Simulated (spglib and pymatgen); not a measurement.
Total pair distribution g(r) of the ideal crystal, all pairs weighted alike, broadened by a Gaussian of σ = 0.08 Å:

```
r (Å) | g(r)
      1.5 |  0.00
      1.6 |  0.03
      1.7 | ##### 0.33
      1.8 | ############## 0.91
      1.9 | ##################### 1.37
      2.0 | ####################### 1.55
      2.1 | ################## 1.23
      2.2 | ######### 0.58
      2.3 | ################ 1.04
      2.4 | ####################### 1.51
      2.5 | ############ 0.81
      2.6 | ###### 0.41
      2.7 | ######### 0.62
      2.8 | ###################### 1.47
      2.9 | ############################# 1.96
      3.0 | ############################## 2.00
      3.1 | ###################### 1.47
      3.2 | ######## 0.53
      3.3 | ###### 0.38
      3.4 | ############# 0.83
      3.5 | ######### 0.63
      3.6 | ###### 0.43
      3.7 | ############### 0.98
      3.8 | #################### 1.34
      3.9 | ################### 1.30
      4.0 | ############### 0.99
      4.1 | ############### 1.00
      4.2 | ################# 1.14
      4.3 | ############# 0.86
      4.4 | ############# 0.86
      4.5 | ################ 1.10
      4.6 | ############### 0.98
      4.7 | ############### 0.99
      4.8 | ############### 0.99
      4.9 | ############### 0.97
      5.0 | ################### 1.25
      5.1 | ################# 1.10
      5.2 | ################### 1.27
      5.3 | ################# 1.15
      5.4 | ############# 0.85
      5.5 | ########### 0.76
      5.6 | ############# 0.87
      5.7 | ############### 0.98
      5.8 | ################# 1.11
      5.9 | ################# 1.11
      6.0 | ############## 0.96
```

Problem. To which candidate does the pair distribution belong?
A. CaNb2O6, Pbcn (No. 60), a = 15.0815 Å, b = 5.8197 Å, c = 5.2575 Å, α = β = γ = 90.00°
B. Ca3WO6, P2₁/c (No. 14), a = 5.6033 Å, b = 5.8734 Å, c = 9.8354 Å, α = γ = 90.00°, β = 124.25°
C. CaTiO3, Cmcm (No. 63), a = 7.6126 Å, b = 7.6928 Å, c = 7.6851 Å, α = β = γ = 90.00°
D. CaTiO3, Pnma (No. 62), a = 5.4628 Å, b = 7.6364 Å, c = 5.3720 Å, α = β = γ = 90.00°

Solution. A, CaNb2O6, Pbcn (No. 60), a = 15.0815 Å, b = 5.8197 Å, c = 5.2575 Å, α = β = γ = 90.00°

Other candidates: Ca3WO6, DFT-relaxed, Materials Project mp-779906; CaTiO3, DFT-relaxed, Materials Project mp-1205364; CaTiO3, DFT-relaxed, Materials Project mp-4019.

Structure: Materials Project mp-17101, relaxed with DFT. Worked out with spglib and pymatgen to 0.01 Å.
